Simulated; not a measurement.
We look at the energy of the reaction as written. Reaction: 2 Sc (hcp) + 1/2 N2 (gas) + O2 (gas) → cell A. A negative value means that the right-hand side lies lower.

Cell A: a stack of composition Sc2NO2 on the in-plane vectors of Sc (hcp, P6₃/mmc) (0001), but not a cut of that crystal, 5 atoms, hexagonal cell of 3.32 Å (9.5 Å²), symmetry P-3m1 within 0.02 Å, 4.3 Å thick under 16 Å of vacuum, so it may be strained; planes from bottom to top: O | Sc | N | Sc | O; foreign atoms: N bound to 6 Sc at 2.38 Å; two times O bound to 3 Sc at 2.05 Å; a model cell; partly filled levels (a metallic host or states in the gap) with PBE; spin state with PBE: run without spin, k-point mesh 16×16×1.
```xyz
5
Lattice="3.3178 0.0000 0.0000 1.6589 2.8733 0.0000 0.0000 0.0000 20.3193" Properties=species:S:1:pos:R:3 pbc="T T T"
N      0.0000     0.0000    10.1596
Sc     1.6589     0.9578    11.5688
Sc     3.3178     1.9155     8.7504
O      3.3178     1.9155    12.3115
O      1.6589     0.9578     8.0078
```

Reference: Sc (hcp, P6₃/mmc), 2 atoms in the cell, the relaxed perfect crystal repeated, atoms not moved again, k-point mesh 16×16×9 on the run's own vectors.

Reference: an isolated N2 molecule (singlet) in a box of 11 × 11 × 13 Å.

Reference: an isolated O2 molecule (triplet) in a box of 11 × 11 × 13 Å.

Computed with an electronic-structure code (plane waves, PAW), its PAW set soft_1, cutoff 420 eV, 500 eV for r2SCAN. The structures are at rest with PBE, within the held lattices; other levels are single points on them. Neutral cells; Fermi-Dirac smearing of at most 0.10 eV in the solids, energies taken to zero width. The lattices are those relaxed with PBE or held as stated, so at other levels the solids can be strained, which adds to the spread. A dispersion term (D3(BJ), or D4 for r2SCAN) was computed beside these levels and is taken off wherever the name lacks it. Space groups of crystals are read within 0.01 Å. No zero-point or thermal terms. The structures are the rest points that the relaxations reached, not proven lowest. No correction for cell size. Cell A has symmetry P-3m1 within 0.02 Å and got no random move, so less symmetric positions, which may lie lower, weren't tried.

Give the value at the level r2SCAN.

-12.72 eV, for 2 Sc (hcp) + 1/2 N2 (gas) + O2 (gas) → cell A.

List the value at the remaining levels and say how far they part.


```csv
Functional,value (eV),less r2SCAN
PBE,-11.67,1.05
```

The levels shown span 1.05 eV, from r2SCAN (-12.72) to PBE (-11.67).

The program is a code for electronic structure.
